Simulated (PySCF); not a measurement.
Gas-phase reaction: 3 CH₂ + CH₄ ⇌ C₄H₁₀ (n-butane)

Energies from PySCF, thermal terms from the rigid-rotor harmonic-oscillator model, ideal gas at 1 bar. 'Table' is the NASA 1993 thermochemical table (part measured, part estimated). † marks an energy on the PBE0/def2-TZVP geometry and frequencies; other levels use their own. CCSD(T) freezes the core. 6-31G* has spherical d functions here. Open shells (unrestricted): CH₂ (multiplicity 3); the rest are closed-shell singlets. B3LYP is the form with VWN-RPA correlation. CCSD(T) isn't extrapolated to the basis-set limit. The table's entry may be an old estimate for CH₂ (not checked at source).

```tsv
level	ΔH°(298 K), kJ
table	-1217.6
B3LYP/6-31G*	___
B3LYP/def2-TZVP†	-1177.4
BLYP/def2-TZVP†	___
CCSD(T)/def2-SVP†	-1181.5
HF/6-31G*	___
HF/def2-TZVP†	-793.0
PBE/def2-SVP	-1261.2
LDA/def2-TZVP†	___
ωB97X-V/def2-TZVP†	-1259.9
```

### Question
Some entries are withheld; supply them.

### Answer

- B3LYP/6-31G*, ΔH°(298 K), kJ: -1216.9
- BLYP/def2-TZVP†, ΔH°(298 K), kJ: -1164.3
- HF/6-31G*, ΔH°(298 K), kJ: -812.3
- LDA/def2-TZVP†, ΔH°(298 K), kJ: -1445.3
